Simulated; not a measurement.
## How fast states decay through SnSO

A new crystal, SnSO: structure, gap and complex bands. It is built by putting O for part of the S in the SnS2 structure of space group P6_3mc, with the volume rescaled by atomic radii. The parent structure comes from the Materials Project.

Main program and level: unnamed code; r2SCAN DFT, plane waves, PAW files, in the first sound run; inputs show where later runs differ.

Report form: the programs' logs are mostly left out.

The structure was built from a prototype and need not be the compound's stable phase.

**1. Set-up**

Symmetry: P3m1, No. 156, trigonal system. Conventional cell: a = 3.457 Å, b = 3.457 Å, c = 11.604 Å, α = 90.00°, β = 90.00°, γ = 120.00°. Nearest to Sn lie 6 O at 2.42 Å. Nearest to Sn lie 6 S at 2.42 Å. Nearest to O lie 3 Sn at 2.42 Å. Nearest to S lie 3 Sn at 2.42 Å. S has 3 Sn at 2.42 Å nearest. Nearest to O lie 3 Sn at 2.42 Å. It derives from SnS2. O for part of the S in the SnS2 structure of space group P6_3mc. Farther neighbours and most contacts between anions are not listed.

Structure file:

```cif
data_structure
_symmetry_space_group_name_H-M 'P 1'
_symmetry_Int_Tables_number 1
_cell_length_a 3.4568
_cell_length_b 3.4568
_cell_length_c 11.6036
_cell_angle_alpha 90.000
_cell_angle_beta 90.000
_cell_angle_gamma 120.000
_cell_volume 120.08
loop_
_atom_site_label
_atom_site_type_symbol
_atom_site_fract_x
_atom_site_fract_y
_atom_site_fract_z
_atom_site_occupancy
Sn1 Sn 0.33333 0.66667 0.62501 1
Sn2 Sn 0.66667 0.33333 0.12501 1
O3 O 0.66667 0.33333 0.74340 1
S4 S 0.33333 0.66667 0.24340 1
S5 S 0.00000 0.00000 0.00659 1
O6 O 0.00000 0.00000 0.50659 1
```

**2. Relaxing the new crystal**

The substituted atoms don't fit the parent's cell, so cell and atoms relax together. A small smearing keeps the run stable in case the gap closes on the way.

input.yaml reads:

```yaml
crystal:
  lattice:
    - [3.4567956416, 0.0, 0.0]
    - [-1.7283978208, 2.9936728413, 0.0]
    - [0.0, 0.0, 11.6036454178]
  atoms:
    - { symbol: Sn, position: [0.3333333333, 0.6666666667, 0.62501007] }
    - { symbol: Sn, position: [0.6666666667, 0.3333333333, 0.12501007] }
    - { symbol: O, position: [0.6666666667, 0.3333333333, 0.74340412] }
    - { symbol: S, position: [0.3333333333, 0.6666666667, 0.24340412] }
    - { symbol: S, position: [0.0, 0.0, 0.00658781] }
    - { symbol: O, position: [0.0, 0.0, 0.50658781] }
kpoints:
  mp_grid: { grid: [8, 8, 2] }
scf:
  occupations: { method: gaussian, width: 0.03 }
hamiltonian:
  xc: r2scan
output:
  forces: true
  stress: true
relax:
  f_tol: 0.02
  max_steps: 60
  cell: {}
```

On the command line:

```sh
dft run input.yaml --threads 2 --pin off --max-ram 4096MiB --backend cpu --events-out ev --progress --plain --runs-dir out
```

Run time: 37 s. Hardware: 2 threads of Intel Xeon 6975P-C (Granite Rapids), shared host; peak memory 0.69 GiB.

Step by step:

```
step  energy less that of the first step (eV)  largest force component (eV/Å)  pressure (GPa)  volume (Å³)
   1                                   0.0000                          4.0378           -2.06       120.08
   2                                  -1.7610                          2.7396           -4.10       118.63
   3                                  -2.6373                          0.8791           -1.37       115.53
   4                                  -2.7028                          0.2653            0.56       115.83
   5                                  -2.7142                          0.0636            0.06       114.32
   6                                  -2.7194                          0.0730            0.01       112.49
   7                                  -2.7230                          0.0674            0.18       108.61
   8                                  -2.7244                          0.0078            0.00       109.68
  9*                                  -2.7223                          0.0077            0.01       109.68
```

Relaxation steps marked * repeat the geometry before them on a plane-wave basis chosen anew for their cell, so energy and pressure can jump there.

The run keeps the 6 symmetry operations that it works with, so distortions that break them were not tested.

```
conventional cell, symmetrised  before   after  change
                         a (Å)   3.457   3.419  -1.1 %
                         b (Å)   3.457   3.419  -1.1 %
                         c (Å)  11.604  10.836  -6.6 %
              volume (Å³/atom)   20.01   18.28  -8.7 %
```

The atoms that moved most (Å, as changes of fractional coordinates times the final cell):

```
atom     dx     dy      dz  length
  O3  0.000  0.000  -0.401   0.401
  O6  0.000  0.000   0.389   0.389
  S4  0.000  0.000   0.271   0.271
  S5  0.000  0.000  -0.257   0.257
 Sn1  0.000  0.000  -0.009   0.009
 Sn2  0.000  0.000   0.007   0.007
```

Final coordinates:

```xyz
6
Lattice="3.4188 0.0000 0.0000 -1.7094 2.9608 0.0000 0.0000 0.0000 10.8356" Properties=species:S:1:pos:R:3 pbc="T T T"
Sn    0.0000    1.9738    6.7636
Sn    1.7094    0.9869    1.3613
O     1.7094    0.9869    7.6541
S     0.0000    1.9738    2.9080
S     0.0000    0.0000   -0.1852
O     0.0000    0.0000    5.8782
```

This step gave:

| Item | Value |
| --- | --- |
| free energy | -15026.4424 eV |
| Fermi energy | 7.314 eV |
| pressure | 0.007438 GPa |

The largest force component on a free atom ends at 0.0077 eV/Å.

**3. Band edges**

The energy window and the wavevectors of the next steps follow from the band edges, so these are searched first, off the mesh as well.

input.yaml reads:

```yaml
crystal:
  lattice:
    - [3.4188035616, 0.0, 0.0]
    - [-1.7094017808, 2.9607707349, 0.0]
    - [0.0, 0.0, 10.8355625208]
  atoms:
    - { symbol: Sn, position: [0.3333333333, 0.6666666667, 0.6242019717] }
    - { symbol: Sn, position: [0.6666666667, 0.3333333333, 0.1256364499] }
    - { symbol: O, position: [0.6666666667, 0.3333333333, 0.7063892034] }
    - { symbol: S, position: [0.3333333333, 0.6666666667, 0.2683760773] }
    - { symbol: S, position: [0.0, 0.0, -0.0170916054] }
    - { symbol: O, position: [0.0, 0.0, 0.542491903] }
kpoints:
  mp_grid: { grid: [8, 8, 2] }
  band_path: { path: [VBM, CBM], npoints: 30 }
scf:
  occupations: { method: fixed }
hamiltonian:
  xc: r2scan
output:
  eigenvalues: true
  write_potential: true
  write_density: true
  volumetric_format: npy
  elf: true
```

It took 24 s on 2 threads; peak memory 0.58 GiB; 47 s of CPU time.

This step gave:

```
Fermi energy        : 7.072 eV
gap on the k-mesh   : 0.4806 eV
gap on path         : 0.4626 eV, by band count; negative where bands overlap
direct gap on path  : 0.4807 eV
edge places on path : 0, 0.2341 1/A along the path
```

Electronic bands along the path, in eV, zero at the Fermi level (highest filled level under fixed occupations); v1 is the highest filled band, c1 the lowest empty one:

```
  point     v4     v3     v2    v1    c1    c2    c3    c4
    VBM  -0.98  -0.63  -0.34  0.02  0.96  3.80  4.69  5.33
halfway  -0.59  -0.49  -0.09  0.01  0.63  3.84  4.51  5.06
    CBM  -0.43  -0.43   0.00  0.00  0.48  3.88  4.42  4.95
```

Valence density in the ac plane at fractional y = 0.000, with atoms of S and O within 0.2 Å of it. It is the smooth field of the valence electrons, not physical close to the nuclei.

Ten steps, logarithmic in the rise over the least value, from '0' (0.0 e/Å³) to '9' (6.8 e/Å³), each cell a mean:
```
35654321234554
55543210123455
44321000011234
11100000000011
00000000000000
00001122211000
00012334332100
11122344432111
33333344433333
77643333333467
99753222234689
98753211123578
55421000001345
11100000000011
00000000000000
00011222221000
00112334332110
01123444443210
01123444433211
11123344432211
12223344433221
33333333333333
55543332334455
45654322234565
```
Columns run along a (3.4 Å), rows up along c (10.8 Å). Atoms in or near the plane, at fractional coordinates: S at (0.00, 0.98), O at (0.00, 0.54).

ELF in the ac plane at fractional y = 0.000, with atoms of S and O within 0.2 Å of it. It is the smooth field of the valence electrons, not physical close to the nuclei.

Ten even steps from '_' (0.01) to '@' (0.90), each cell a mean:
```
..--##@@%%**::__::**@@@@**::
%%@@@@@@%%++..__::**%%@@@@@@
@@@@@@%%++::______--**%%@@@@
**++==::____________..::==++
____________......__________
________..--==++==--..______
______..::==++**++==::______
..______..::------::..______
++==--........::......::--++
%%%%##++::..........--**%%%%
==**%%%%++::......::**%%%%**
##%%@@%%++::____..--**%%@@%%
@@%%%%++--..______..--**%%@@
==--::..______________..::==
__________::------..________
______..==**##%%##**--..____
____..--**%%%%@@%%%%**::____
____..==**%%@@@@@@%%**--..__
____..--++##%%%%####++::..__
______::----======----..____
........::::::::::::::......
++++++==--::::::::::--==++++
##%%%%%%**==::::::==##%%%%##
::==##@@%%**::..--**%%@@##--
```
Columns run along a (3.4 Å), rows up along c (10.8 Å). Atoms in or near the plane, at fractional coordinates: S at (0.00, 0.98), O at (0.00, 0.54).

Electrostatic potential energy in the ac plane at fractional y = 0.000, with atoms of S and O within 0.2 Å of it. With pseudopotentials it is smooth inside the atoms' cores, unlike the true potential.

Ten even steps from '_' (-30 eV) to '@' (14 eV), each cell a mean:
```
::____==##%%@@@@@@%%##::__..
..::==##%%@@@@@@@@@@%%**--..
##%%%%@@@@@@@@@@@@@@@@@@%%%%
@@@@@@@@@@@@@@@@@@@@@@@@@@@@
@@@@@@@@@@@@@@@@@@@@@@@@@@@@
@@@@@@@@@@@@@@@@@@@@@@@@@@@@
@@@@@@@@@@%%%%%%%%%%@@@@@@@@
@@@@@@%%%%####**####%%%%@@@@
@@@@%%%%##**++++++**##%%%%@@
--==##%%##****++**####%%**==
____::##%%%%######%%%%**..__
__..==%%@@@@@@%%@@@@@@##--..
##%%@@@@@@@@@@@@@@@@@@@@@@%%
@@@@@@@@@@@@@@@@@@@@@@@@@@@@
@@@@@@@@@@@@@@@@@@@@@@@@@@@@
@@@@@@@@@@@@@@@@@@@@@@@@@@@@
@@@@@@@@@@%%%%%%%%%%@@@@@@@@
@@@@@@@@%%%%######%%%%@@@@@@
@@@@@@@@%%%%######%%%%@@@@@@
@@@@%%%%%%####**####%%%%%%@@
%%%%%%%%##**++++++**##%%%%%%
%%%%%%%%##****++**####%%%%%%
--==**##%%%%######%%%%##++==
____..==##%%%%%%%%%%##--____
```
Columns run along a (3.4 Å; values clipped at the 3rd and 97th percentile), rows up along c (10.8 Å). Atoms in or near the plane, at fractional coordinates: S at (0.00, 0.98), O at (0.00, 0.54).

The searched edges give 0.463 eV, against 0.481 eV on the mesh.

**4. Complex bands**

This step: r2SCAN DFT, plane waves, PAW files; complex bands by layer matching along the plane's normal.

The same crystal is laid in a cell whose first two vectors span the (001) plane (indices of the standard conventional cell, whose axes can be ordered otherwise than in the bulk input). At fixed energy and wavevector in the plane the solver finds all kz, real and complex. A few wavevectors are listed, (0, 0), (0.0755, 0) and (0.5, 0) in units of the plane's reciprocal vectors; the slowest state needn't be among them.

input.yaml reads:

```yaml
crystal:
  lattice:
    - [3.418803562, 0.0, 0.0]
    - [1.709401781, 2.960770735, 0.0]
    - [0.0, 0.0, 10.835562521]
  atoms:
    - { symbol: Sn, position: [0.6666666667, 0.6666666667, 0.6242019717] }
    - { symbol: Sn, position: [0.3333333333, 0.3333333333, 0.1256364499] }
    - { symbol: O, position: [0.3333333333, 0.3333333333, 0.7063892034] }
    - { symbol: S, position: [0.6666666667, 0.6666666667, 0.2683760773] }
    - { symbol: S, position: [0.0, 0.0, 0.9829083946] }
    - { symbol: O, position: [0.0, 0.0, 0.542491903] }
kpoints:
  mp_grid: { grid: [8, 8, 2] }
scf:
  occupations: { method: fixed }
hamiltonian:
  xc: r2scan
output:
  eigenvalues: true
  transmission:
    leads: [[0, 0]]
    kpoints: [[0.0, 0.0], [0.0755, 0.0], [0.5, 0.0]]
    e_range: [-1.0, 1.46]
    de: 0.05
```

Elapsed: 10 s, on 2 threads; peak memory 0.64 GiB.

This step gave:

```yaml
level_to_which_the_leads_are_filled: 0.2403 eV from the Fermi level
decay_constant_at_the_filling_level_zone_centre: 0.1299 Å⁻¹
decay_constant_at_the_filling_level_slowest_listed_point: 0.1299 Å⁻¹
```

K parallel (0, 0); values up to 1.5 1/Å, a degenerate pair printed once or twice; energies at which all values exceed this have no row. Table of Im kz of the slowest decaying states by energy, zero at the highest filled level on the SCF mesh:

```
energy (eV)  decay 1 (Å⁻¹)  decay 2 (Å⁻¹)  decay 3 (Å⁻¹)  decay 4 (Å⁻¹)
     -1.000          0.147           1.04           1.23           1.26
     -0.800          0.167          0.974           1.21           1.25
     -0.600          0.178          0.876           1.20           1.24
     -0.400          0.182          0.691           1.19           1.23
     -0.200          0.178          0.815           1.17           1.21
      0.000          0.165          0.179           1.16           1.18
      0.200          0.140          0.948           1.14           1.14
      0.400         0.0833           1.08           1.13              -
      0.600           1.10           1.11              -              -
      0.800           1.10           1.11              -              -
      1.000          0.135           1.08           1.12              -
      1.200          0.180           1.07           1.12              -
      1.400          0.207           1.05           1.13              -
```

K parallel (0.0755, 0); values up to 1.5 1/Å, a degenerate pair printed once or twice; energies at which all values exceed this have no row. Table of Im kz of the slowest decaying states by energy, zero at the highest filled level on the SCF mesh:

```
energy (eV)  decay 1 (Å⁻¹)  decay 2 (Å⁻¹)  decay 3 (Å⁻¹)  decay 4 (Å⁻¹)
     -1.000        0.00505          0.679          0.907           1.24
     -0.900          0.257          0.609          0.880           1.25
     -0.750          0.217          0.745          0.805           1.26
     -0.650          0.216          0.620          0.764           1.25
     -0.500          0.212          0.746          0.806           1.24
     -0.400          0.177          0.692          0.845           1.24
     -0.250          0.230          0.724          0.855           1.24
     -0.150          0.231          0.789          0.835           1.24
      0.000          0.225          0.650          0.845           1.23
      0.100          0.220          0.801          0.870           1.22
      0.200          0.212          0.882          0.889           1.22
      0.350          0.196          0.910          0.945           1.21
      0.450          0.182          0.921          0.973           1.20
      0.600          0.150          0.935           1.01           1.19
      0.700          0.115          0.942           1.02           1.19
      0.850          0.951           1.04           1.18           1.21
      0.950          0.956           1.05           1.17           1.21
      1.100         0.0827          0.962           1.07           1.16
      1.200          0.135          0.965           1.07           1.16
      1.350          0.178          0.969           1.08           1.15
      1.450          0.197          0.970           1.09           1.14
```

K parallel (0.5, 0); values up to 1.5 1/Å, a degenerate pair printed once or twice; energies at which all values exceed this have no row. The Im kz of the slowest decaying states by energy, zero at the highest filled level on the SCF mesh:

```
energy (eV)  decay 1 (Å⁻¹)  decay 2 (Å⁻¹)  decay 3 (Å⁻¹)  decay 4 (Å⁻¹)
     -1.000          0.212          0.403          0.495           1.19
     -0.900          0.249          0.411          0.486           1.18
     -0.750          0.291          0.420          0.455           1.17
     -0.650          0.312          0.409          0.425           1.16
     -0.500          0.282          0.339          0.431           1.15
     -0.400          0.354          0.433          0.434           1.14
     -0.250          0.373          0.437          0.515           1.12
     -0.150          0.383          0.439          0.549           1.11
      0.000          0.396          0.441          0.588           1.10
      0.100          0.402          0.442          0.608           1.09
      0.200          0.406          0.444          0.626           1.08
      0.350          0.407          0.448          0.649           1.07
      0.450          0.406          0.451          0.662           1.06
      0.600          0.400          0.457          0.680           1.04
      0.700          0.395          0.461           0.69           1.03
      0.850          0.383          0.466          0.704           1.02
      0.950          0.373          0.469          0.712           1.01
      1.100          0.355          0.473          0.723          0.992
      1.200          0.339          0.475          0.729          0.981
      1.350          0.307          0.478          0.738          0.966
      1.450          0.276          0.479          0.743          0.955
```

At the listed wavevectors the last open channel is at -0.35 eV and the next at +0.50 eV on the grid, wider than the gap, since narrow bands can fall between grid energies. At +0.25 eV, the grid energy nearest the filling level (the middle of the gap on the SCF mesh), the slowest state at the listed wavevectors decays with κ = 0.130 Å⁻¹, its amplitude falling by e over 7.7 Å. Through 1 nm of this crystal that state's transmission falls by exp(−2 × 0.130 Å⁻¹ × 10 Å) = 0.074.

**5. Band edges at another level, cutoff 1290 eV**

This step: r2SCAN DFT, plane waves, norm-conserving files.

The edges again with norm-conserving files, at the same atoms. Against that run the cutoff is 1290 eV against 500.

input.yaml reads:

```yaml
crystal:
  lattice:
    - [3.4188035616, 0.0, 0.0]
    - [-1.7094017808, 2.9607707349, 0.0]
    - [0.0, 0.0, 10.8355625208]
  atoms:
    - { symbol: Sn, position: [0.3333333333, 0.6666666667, 0.6242019717] }
    - { symbol: Sn, position: [0.6666666667, 0.3333333333, 0.1256364499] }
    - { symbol: O, position: [0.6666666667, 0.3333333333, 0.7063892034] }
    - { symbol: S, position: [0.3333333333, 0.6666666667, 0.2683760773] }
    - { symbol: S, position: [0.0, 0.0, -0.0170916054] }
    - { symbol: O, position: [0.0, 0.0, 0.542491903] }
kpoints:
  mp_grid: { grid: [8, 8, 2] }
  band_path: { path: [VBM, CBM], npoints: 30 }
scf:
  occupations: { method: fixed }
hamiltonian:
  xc: r2scan
  pseudopotentials: { kind: nc }
output:
  eigenvalues: true
```

It took 90 s on 2 threads; peak memory 0.77 GiB.

This step gave:

```yaml
free_energy: -5930.2618 eV
fermi_energy: 7.169 eV
gap_on_the_k_mesh: 0.4688 eV
gap_on_path: 0.4505 eV, by band count; negative where bands overlap
direct_gap_on_path: 0.4689 eV
edge_places_on_path: 0, 0.2374 1/A along the path
```

[end of part 1 of 2]

[Logs are printed without paths, hosts, clocks, repeated set-up lines and the standing remarks that a program may print on its own settings, such as how far it seeks lower states.]

[Hosts, paths, dates, database ids (printed as entryN), source tags and the programs' standing remarks are cut or masked in the printed files.]

[New means built here by substitution; the compound itself may be known and measured.]
